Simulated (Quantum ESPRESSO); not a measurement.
# Electric field gradients in KRb2GaCl6

```xyz
10
Lattice="0.0000 5.3845 5.3845 5.3845 0.0000 5.3845 5.3845 5.3845 0.0000" Properties=species:S:1:pos:R:3 pbc="T T T"
K      5.3845     5.3845     5.3845
Rb     8.0768     8.0768     8.0768
Rb     2.6923     2.6923     2.6923
Ga     0.0000     0.0000     0.0000
Cl     2.3943     5.3845     5.3845
Cl     8.3748     5.3845     5.3845
Cl     5.3845     2.3943     5.3845
Cl     5.3845     8.3748     5.3845
Cl     5.3845     5.3845     2.3943
Cl     5.3845     5.3845     8.3748
```
Geometry: a computed entry of the Materials Project; it was not checked against measured cells. It is KRb2GaCl6 in Fm-3m; whether this form has been observed was not checked. Stability against distortions was not tested.

Principal values are ordered |Vxx| ≤ |Vyy| ≤ |Vzz|, η = (Vxx − Vyy)/Vzz, and C_Q = eQVzz/h is given by its size. Cores are frozen. Against all-electron runs on small test molecules, this scheme's |Vzz| missed by −3 to −9 % on Cl.

Quadrupole moments taken as inputs (sizes, barn, from the tables of PySCF and pymatgen): ³⁹K 0.0585, ⁸⁵Rb 0.276, ⁶⁹Ga 0.171, ³⁵Cl 0.0817.

What do the calculations give at each independent site (field gradients by PBE PAW (JTH datasets; density from pw.x of a modified build of Quantum ESPRESSO, gradients reconstructed from it by a script), 25 Ha, k-mesh 4×4×4 through Γ)?


| site | site symmetry | Vzz (a.u.) | η_Q | ∣C_Q∣ (MHz) |
|---|---|---|---|---|
| K (atom 1) | m-3m | 0 | – | 0 (³⁹K) |
| Rb (atoms 2, 3) | -43m | 0 | – | 0 (⁸⁵Rb) |
| Ga (atom 4) | m-3m | 0 | – | 0 (⁶⁹Ga) |
| Cl (atoms 5, 6, 7, 8, 9, 10) | 4mm | 1.333 | 0.00 | 25.6 (³⁵Cl) |
